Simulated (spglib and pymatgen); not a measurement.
## Na4TlAu structure problem

An unreduced description of a crystal follows.

```
CELL_PARAMETERS angstrom
      5.53743     5.04942    11.89928
     -2.76872     0.00000    11.89928
      2.76872     0.00000    11.89928
ATOMIC_POSITIONS crystal
  Au 0.08165 0.49971 0.72551
  Au 0.08165 0.99971 0.22551
  Na 0.90921 0.41349 0.48417
  Na 0.25409 0.08593 0.46685
  Na 0.58165 0.95520 0.68100
  Na 0.91559 0.27901 0.33693
  Na 0.91559 0.55435 0.61227
  Na 0.24771 0.22041 0.61409
  Na 0.24771 0.94507 0.33875
  Na 0.58165 0.54422 0.27002
  Tl 0.58165 0.68341 0.40921
  Tl 0.58165 0.81601 0.54181
```

Problem. Reduce this cell to its standard setting and name the space group.

Solution. Orthorhombic, point group mmm, Pearson symbol oF48; the primitive cell holds 12 atoms. Sites, in one of the equivalent choices of origin:

Space group Fmmm (No. 69); a = 5.537 Å, b = 10.099 Å, c = 23.799 Å, α = 90.00°, β = 90.00°, γ = 90.00°

```
atom  site  symmetry       x       y       z
----  ----  --------  ------  ------  ------
Na      8i       mm2  0.0000  0.0000  0.2055
Na      8h       m2m  0.0000  0.3362  0.0000
Na     16m       m..  0.0000  0.3330  0.1377
Tl      8i       mm2  0.0000  0.0000  0.0663
Au      8f       222  0.2500  0.2500  0.2500
```

Coordinates from mp-31470 of the Materials Project (computed, not measured). By spglib and pymatgen, symprec 0.01 Å.
